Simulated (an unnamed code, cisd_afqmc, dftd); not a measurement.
Reaction: CH2O2 (SMILES O=CO) + H+ → CH3O2+ (SMILES O=C[OH2+]) (another site lies 19 kcal/mol lower at wB97M-V/def2-TZVPD, the unnamed code)
Each species at its own B3LYP-D3(BJ)/def2-TZVP minimum (unnamed code), one conformer.

Quantity: proton affinity (0 K, harmonic B3LYP-D3(BJ) zero-point energies), positive where energy is released, in kcal/mol. UHF or UKS for unpaired electrons; spin-orbit terms are left out. Cores are frozen in correlated methods. Rows without X2C or -DK are non-relativistic. The Monte Carlo rows (phaseless AFQMC, CISD trial, step 0.005/hartree) carry one-sigma bars that omit the constraint's bias. Outlying blocks are dropped, and bars are widened where a walk drifts. Over all cases where full CI ran beside it in this data, AFQMC minus full CI had a median of +0.1 mEh and passed +0.4 mEh in a tenth of the cases. CBS(X,Y): correlation extrapolated as X^-3, Hartree-Fock from the larger set (Q,5: extrapolated as (X+1)exp(-9√X)). A bracket is a step between two methods taken in the basis named. The functionals are non-relativistic, so their misses hold any scalar relativity. Double hybrids freeze cores in their MP2 part. '+ core + X2C': CCSD(T) terms for core correlation (cc-pwCVTZ) and scalar relativity (cc-pVTZ-DK).

| level | program | proton affinity (kcal/mol) | difference against the last row |
|---|---|---|---|
| r2SCAN/def2-TZVPD | unnamed code | 156.2 | -0.5 |
| wB97X-V/def2-TZVPD | unnamed code | 155.7 | -1.0 |
| B2GP-PLYP-D4/def2-TZVPD | unnamed code + dftd4 | 155.6 | -1.1 |
| MP2/CBS(cc-pVTZ,cc-pVQZ) | unnamed code | 156.8 | 0.1 |
| CCSDT(Q)/cc-pVDZ | unnamed code | 164.1 | 7.4 |
| AFQMC/CISD/cc-pVDZ | cisd_afqmc | 164.2 ± 0.4 | 7.5 |
| CCSD(T)/CBS(cc-pVQZ,cc-pV5Z) + [CCSDT(Q) - CCSD(T)]/cc-pVDZ + core + X2C | unnamed code | 156.7 | 0.0 |
